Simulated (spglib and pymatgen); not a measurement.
## Cs$_{3}$CoCl$_{5}$ in I4/mcm

```cif
data_Cl20Co4Cs12
_chemical_formula_sum 'Cs12 Co4 Cl20'
_space_group_name_H-M_alt 'I4/mcm'
_space_group_IT_number 140
_space_group_name_Hall '-I 4 2c'
_cell_length_a 9.29826
_cell_length_b 9.29826
_cell_length_c 14.44768
_cell_angle_alpha 90.000
_cell_angle_beta 90.000
_cell_angle_gamma 90.000
loop_
_atom_site_label
_atom_site_type_symbol
_atom_site_symmetry_multiplicity
_atom_site_Wyckoff_symbol
_atom_site_fract_x
_atom_site_fract_y
_atom_site_fract_z
_atom_site_occupancy
Cs1 Cs 4 a 0.00000 0.00000 0.25000 1
Cs2 Cs 8 h 0.33468 0.16532 0.00000 1
Co1 Co 4 b 0.00000 0.50000 0.25000 1
Cl1 Cl 4 c 0.00000 0.00000 0.00000 1
Cl2 Cl 16 l 0.13775 0.36225 0.15736 1
```

Describe the stacking of atomic layers parallel to (100) and the surface mesh of an ideal cut.

Surface mesh 9.298 Å × 14.448 Å, angle 90.0°, area 134.34 Å². The stacking repeats (up to a lateral shift) every 4.649 Å. Layers (atoms within 0.1 Å grouped), per mesh:

```csv
layer,height (Å),atoms,formal charge,gap to next (Å)
1,0.00,Cs2,+2,0.26
2,0.26,Cl4,-4,1.28
3,1.54,Cl2 Co2 Cs2,+4,1.28
4,2.82,Cl4,-4,0.26
5,3.07,Cs2,+2,1.57
```

With formal charges Cs +1, Co +2, Cl -1: the layers are charged, but a repeat unit that starts at layer 1 has no dipole, Tasker type II (non-polar for that cut).

Coordinates from mp-1105622 of the Materials Project (computed, not measured). Analysis: spglib and pymatgen, 0.01 Å.
